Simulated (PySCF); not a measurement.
Gas-phase reaction: 4 GeHCl + 5 GeH₃Cl → 2 Ge₃H₈ + 3 GeHCl₃

Energies from PySCF, thermal terms from the rigid-rotor harmonic-oscillator model, ideal gas at 1 bar. † marks an energy on the PBE0/def2-TZVP geometry and frequencies; other levels use their own. All species are closed-shell singlets. B3LYP is the form with VWN-RPA correlation. Ge: all electrons, no relativistic terms. GeHCl: computed as isolated molecules; such fragments, hydroxides, amides, oligomers or adducts are transient or little studied in the gas.

PBE0/def2-TZVP gives ΔH°(298 K) = -572 kJ.

Q: What do PBE0/def2-QZVP†, r2SCAN/def2-TZVP†, B3LYP/def2-TZVP† give?

A: PBE0/def2-QZVP†: -563 kJ; r2SCAN/def2-TZVP†: -609 kJ; B3LYP/def2-TZVP†: -431 kJ. For scale, ΔH°(298 K) is -572 kJ at this level, -534 kJ at ωB97M-V/def2-TZVP†, and runs from -692 to -363 kJ over the 18 levels computed († marks an energy on the PBE0/def2-TZVP geometry).
